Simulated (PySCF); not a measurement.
Br4Ge, charge -1, doublet, at a GFN2-xTB geometry (a state made from the parent by changing its charge; the spin is typed, not shown lowest); DF-PBE/pc-2 run with PySCF.

PySCF was given this input:
```python
from pyscf import gto, scf, dft

mol = gto.M(
    atom='''
Br    2.119597   -1.334254    1.190264
Ge    0.242614    0.095670   -0.057069
Br   -1.086871   -1.653278   -1.237268
Br   -1.304504    0.710286    1.799781
Br    0.049960    2.189776   -1.700599
''',
    basis='pc-2',
    charge=-1,
    spin=1,
    verbose=4,
)

mf = dft.UKS(mol)
mf.xc = 'pbe'
mf = mf.density_fit(auxbasis='def2-universal-jkfit')
mf.kernel()
```

It wrote (shortened):

```
PySCF version 2.14.0

[INPUT] verbose = 4
[INPUT] num. atoms = 5
[INPUT] num. electrons = 173
[INPUT] charge = -1
[INPUT] spin (= nelec alpha-beta = 2S) = 1
[INPUT] symmetry False subgroup None
[INPUT] Mole.unit = angstrom
[INPUT] Symbol           X                Y                Z      unit          X                Y                Z       unit  Magmom
[INPUT]  1 Br     2.119597000000  -1.334254000000   1.190264000000 AA    4.005457824450  -2.521374640605   2.249272975929 Bohr   0.0
[INPUT]  2 Ge     0.242614000000   0.095670000000  -0.057069000000 AA    0.458474013985   0.180790098337  -0.107844780203 Bohr   0.0
[INPUT]  3 Br    -1.086871000000  -1.653278000000  -1.237268000000 AA   -2.053888522732  -3.124242627769  -2.338097662688 Bohr   0.0
[INPUT]  4 Br    -1.304504000000   0.710286000000   1.799781000000 AA   -2.465155288400   1.342246010113   3.401093174196 Bohr   0.0
[INPUT]  5 Br     0.049960000000   2.189776000000  -1.700599000000 AA    0.094410717183   4.138076914146  -3.213666357709 Bohr   0.0

nuclear repulsion = 1859.82530269741
number of shells = 20
number of NR pGTOs = 535
number of NR cGTOs = 215
basis = pc-2
ecp = {}

******** <class 'pyscf.df.df_jk.DFUKS'> ********
method = DFUKS
initial guess = minao
damping factor = 0
level_shift factor = 0
DIIS = <class 'pyscf.scf.diis.CDIIS'>
diis_start_cycle = 1
diis_space = 8
diis_damp = 0
SCF conv_tol = 1e-09
SCF conv_tol_grad = None
SCF max_cycles = 50
direct_scf = False
number electrons alpha = 87  beta = 86
XC library pyscf.dft.libxc version 7.1.2
    S. Lehtola, C. Steigemann, M. J. T. Oliveira, and M. A. L. Marques,  SoftwareX 7, 1–5 (2018)
XC functionals = pbe
    J. P. Perdew, K. Burke, and M. Ernzerhof,  Phys. Rev. Lett. 77, 3865 (1996)
    J. P. Perdew, K. Burke, and M. Ernzerhof,  Phys. Rev. Lett. 78, 1396 (1997)
    J. P. Perdew, K. Burke, and M. Ernzerhof,  Phys. Rev. Lett. 77, 3865 (1996)
    J. P. Perdew, K. Burke, and M. Ernzerhof,  Phys. Rev. Lett. 78, 1396 (1997)
radial grids:
    Treutler-Ahlrichs [JCP 102, 346 (1995); DOI:10.1063/1.469408] (M4) radial grids

becke partition: Becke, JCP 88, 2547 (1988); DOI:10.1063/1.454033
pruning grids: <function nwchem_prune>
grids dens level: 3
symmetrized grids: False
atomic radii adjust function: <function treutler_atomic_radii_adjust>
small_rho_cutoff = 0
Set gradient conv threshold to 3.16228e-05
tot grids = 102336
init E= -12367.178896079

cycle= 1 E= -12372.19205582  delta_E= -5.01  |g|= 0.712  |ddm|= 12.1
cycle= 2 E= -12371.8947558652  delta_E= 0.297  |g|= 0.948  |ddm|= 1.64
cycle= 3 E= -12372.2244645236  delta_E= -0.33  |g|= 0.388  |ddm|= 1.25
cycle= 4 E= -12372.3149253287  delta_E= -0.0905  |g|= 0.0605  |ddm|= 0.467
cycle= 5 E= -12372.3171306769  delta_E= -0.00221  |g|= 0.0176  |ddm|= 0.06
cycle= 6 E= -12372.317229699  delta_E= -9.9e-05  |g|= 0.00574  |ddm|= 0.0193
cycle= 7 E= -12372.3172477829  delta_E= -1.81e-05  |g|= 0.00201  |ddm|= 0.00875
cycle= 8 E= -12372.3172505561  delta_E= -2.77e-06  |g|= 0.000551  |ddm|= 0.00332
cycle= 9 E= -12372.3172507213  delta_E= -1.65e-07  |g|= 0.000239  |ddm|= 0.000954
cycle= 10 E= -12372.3172507662  delta_E= -4.49e-08  |g|= 4.27e-05  |ddm|= 0.000357
cycle= 11 E= -12372.317250767  delta_E= -7.33e-10  |g|= 2.71e-05  |ddm|= 7.79e-05
Extra cycle  E= -12372.3172507663  delta_E= 6.28e-10  |g|= 4.48e-05  |ddm|= 7.4e-05
converged SCF energy = -12372.3172507663  <S^2> = 0.75145245  2S+1 = 2.0014519
```
